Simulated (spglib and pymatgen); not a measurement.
## Er₃Al₃CoGe₂ in P-62m

Space group P-62m (No. 189); a = 6.893 Å, b = 6.893 Å, c = 4.151 Å, α = 90.00°, β = 90.00°, γ = 120.00°

```
atom  site  symmetry       x       y       z
----  ----  --------  ------  ------  ------
Er      3f       m2m  0.0000  0.5965  0.0000
Al      3g       m2m  0.7729  0.7729  0.5000
Co      1a      -62m  0.0000  0.0000  0.0000
Ge      2d      -6..  0.3333  0.6667  0.5000
```

**Question.** List all atoms of the conventional cell.

**Answer.** 9 atoms, in fractional coordinates:

```
atom       x       y       z
----  ------  ------  ------
Er    0.0000  0.5965  0.0000
Er    0.4035  0.4035  0.0000
Er    0.5965  0.0000  0.0000
Al    0.0000  0.2271  0.5000
Al    0.2271  0.0000  0.5000
Al    0.7729  0.7729  0.5000
Co    0.0000  0.0000  0.0000
Ge    0.3333  0.6667  0.5000
Ge    0.6667  0.3333  0.5000
```

The structure is the DFT-relaxed one (GGA, GGA+U or r2SCAN) of Materials Project entry mp-1205920. (spglib and pymatgen; tolerance 0.01 Å.)
